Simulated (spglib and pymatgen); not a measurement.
Space group P6₃/mcm (No. 193); a = b = 7.550 Å, c = 5.199 Å, α = β = 90.00°, γ = 120.00°

| atom | site | symmetry | x | y | z |
|---|---|---|---|---|---|
| Ti | 6g | m2m | 0.2508 | 0.2508 | 0.7500 |
| Ti | 4d | 3.2 | 0.3333 | 0.6667 | 0.0000 |
| Ge | 6g | m2m | 0.3893 | 0.3893 | 0.2500 |

Problem. What layers does a cut along (001) meet, and what is the surface unit cell?

Solution. Surface mesh 7.550 Å × 7.550 Å, angle 120.0°, area 49.36 Å². The stacking repeats (up to a lateral shift) every 5.199 Å. Layers (atoms within 0.1 Å grouped), per mesh:

```tsv
layer	height (Å)	atoms	gap to next (Å)
1	0.00	Ti2	1.30
2	1.30	Ge3 Ti3	1.30
3	2.60	Ti2	1.30
4	3.90	Ge3 Ti3	1.30
```

Coordinates from mp-568151 of the Materials Project (computed, not measured). Worked out with spglib and pymatgen to 0.01 Å.
